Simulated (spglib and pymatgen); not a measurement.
**VZn2BiO6 in P-1**

Space group P-1 (No. 2); a = 5.7988 Å, b = 6.9367 Å, c = 7.0321 Å, α = 80.78°, β = 79.05°, γ = 80.81°

```
atom  site  symmetry       x       y       z
----  ----  --------  ------  ------  ------
V       2i         1  0.7737  0.1960  0.3857
Zn      2i         1  0.2736  0.9093  0.0919
Zn      2i         1  0.2814  0.3881  0.1733
Bi      2i         1  0.2178  0.2977  0.7153
O       2i         1  0.1346  0.6597  0.1203
O       2i         1  0.8623  0.0145  0.2215
O       2i         1  0.6409  0.8089  0.0066
O       2i         1  0.6625  0.0938  0.6172
O       2i         1  0.0117  0.3168  0.3972
O       2i         1  0.5549  0.3817  0.3094
```

### Question
List all atoms of the conventional cell.

### Answer
20 atoms, in fractional coordinates:

| atom | x | y | z |
|---|---|---|---|
| V | 0.2263 | 0.8040 | 0.6143 |
| V | 0.7737 | 0.1960 | 0.3857 |
| Zn | 0.2736 | 0.9093 | 0.0919 |
| Zn | 0.7264 | 0.0907 | 0.9081 |
| Zn | 0.2814 | 0.3881 | 0.1733 |
| Zn | 0.7186 | 0.6119 | 0.8267 |
| Bi | 0.2178 | 0.2977 | 0.7153 |
| Bi | 0.7822 | 0.7023 | 0.2847 |
| O | 0.1346 | 0.6597 | 0.1203 |
| O | 0.8654 | 0.3403 | 0.8797 |
| O | 0.1377 | 0.9855 | 0.7785 |
| O | 0.8623 | 0.0145 | 0.2215 |
| O | 0.3591 | 0.1911 | 0.9934 |
| O | 0.6409 | 0.8089 | 0.0066 |
| O | 0.3375 | 0.9062 | 0.3828 |
| O | 0.6625 | 0.0938 | 0.6172 |
| O | 0.0117 | 0.3168 | 0.3972 |
| O | 0.9883 | 0.6832 | 0.6028 |
| O | 0.4451 | 0.6183 | 0.6906 |
| O | 0.5549 | 0.3817 | 0.3094 |

Structure: Materials Project mp-1105584, relaxed with DFT. Analysis: spglib and pymatgen, 0.01 Å.
